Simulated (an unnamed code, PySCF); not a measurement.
Process, species as SMILES: C=C/C=C\C + 3 C (CH4) → 2 C=C (C2H4) + 2 CC (C2H6) [ethane]
Geometries: B3LYP-D3(BJ)/def2-TZVP minima from the unnamed code, one conformer each, not searched for the lowest. Unstable Hartree-Fock reference: C=C/C=C\C.

Quantity: bond separation energy (electronic energy difference), in kJ/mol. Valence correlation only, unless marked. No spin-orbit coupling. Non-relativistic. CBS marks a two-point X^-3 extrapolation of the correlation energy; Hartree-Fock from the larger set. [CCSD(T)-MP2]/basis is that difference in the basis named.

| level | program | bond separation energy (kJ/mol) |
|---|---|---|
| SVWN5/def2-TZVPD | unnamed code | 92.7 |
| PBE-D4/def2-TZVPD | unnamed code + dftd4 | 83.5 |
| PBE0/def2-TZVPD | unnamed code | 73.3 |
| TPSSh-D4/def2-TZVPD | PySCF + dftd4 | [?] |
| CAM-B3LYP/def2-TZVPD | unnamed code | [?] |
| RPA@PBE/cc-pVTZ | unnamed code | 58.6 |
| RI-MP2/CBS(cc-pVTZ,cc-pVQZ)+[CCSD(T)-MP2]/cc-pVTZ | unnamed code | 69.0 |

Task: Some entries are withheld; supply them.

Result: 
- TPSSh-D4/def2-TZVPD, bond separation energy (kJ/mol): 77.1
- CAM-B3LYP/def2-TZVPD, bond separation energy (kJ/mol): 66.3
